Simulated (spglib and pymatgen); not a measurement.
# PrMg3 in Fm-3m

Space group Fm-3m (No. 225); a = 7.415 Å, b = 7.415 Å, c = 7.415 Å, α = 90.00°, β = 90.00°, γ = 90.00°

| atom | site | symmetry | x | y | z |
|---|---|---|---|---|---|
| Pr | 4a | m-3m | 0.0000 | 0.0000 | 0.0000 |
| Mg | 4b | m-3m | 0.5000 | 0.5000 | 0.5000 |
| Mg | 8c | -43m | 0.2500 | 0.2500 | 0.2500 |

Q: Expand the sites to the full conventional cell.

A: 16 atoms, in fractional coordinates:

```csv
atom,x,y,z
Pr,0.0000,0.0000,0.0000
Pr,0.0000,0.5000,0.5000
Pr,0.5000,0.0000,0.5000
Pr,0.5000,0.5000,0.0000
Mg,0.0000,0.0000,0.5000
Mg,0.0000,0.5000,0.0000
Mg,0.5000,0.0000,0.0000
Mg,0.5000,0.5000,0.5000
Mg,0.2500,0.2500,0.2500
Mg,0.2500,0.2500,0.7500
Mg,0.2500,0.7500,0.2500
Mg,0.2500,0.7500,0.7500
Mg,0.7500,0.2500,0.2500
Mg,0.7500,0.2500,0.7500
Mg,0.7500,0.7500,0.2500
Mg,0.7500,0.7500,0.7500
```

The structure is the DFT-relaxed one (GGA, GGA+U or r2SCAN) of Materials Project entry mp-428. By spglib and pymatgen, symprec 0.01 Å.
